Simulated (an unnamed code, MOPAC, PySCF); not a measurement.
Ligands exchanged one at a time, Si F-Cl. Gas-phase values, no solvent. Strings in code marks are SMILES.

Quantity: redistribution energy (mixed species minus the weighted end members), in eV. Semi-empirical values (MOPAC) are differences of heats of formation.

Level 1: frozen-core CCSD(T)/cc-pVTZ // PBE0-D3(BJ)/def2-TZVP (unnamed code)
Level 2: PBE-D3(BJ)/def2-TZVP // PBE0-D3(BJ)/def2-TZVP (PySCF)
Level 3: HF/6-31G* // PBE0-D3(BJ)/def2-TZVP (PySCF)
Level 4: AM1 // PBE0-D3(BJ)/def2-TZVP (MOPAC)

| species | level 2 | level 3 | level 4 |
|---|---|---|---|
| 2 of 4 F replaced by Cl: `Cl[Si](Cl)(F)F` | 0.019 | -0.021 | 0.300 |
| 3 of 4 F replaced by Cl: `[Si](Cl)(Cl)(Cl)F` | 0.016 | -0.016 | 0.250 |
| 1 of 4 F replaced by Cl: `F[Si](F)(F)Cl` | 0.011 | -0.015 | 0.196 |

**Question.** What does level 1 give for each, and how far do the other levels lie from it on average?

**Answer.** 
- 2 of 4 F replaced by Cl: `Cl[Si](Cl)(F)F`: 0.037
- 3 of 4 F replaced by Cl: `[Si](Cl)(Cl)(Cl)F`: 0.030
- 1 of 4 F replaced by Cl: `F[Si](F)(F)Cl`: 0.025
Mean absolute difference from level 1, which has limits of its own, over these rows (drawn at random from the members that have all these levels): level 2 0.015 eV, level 3 0.048 eV, level 4 0.218 eV.
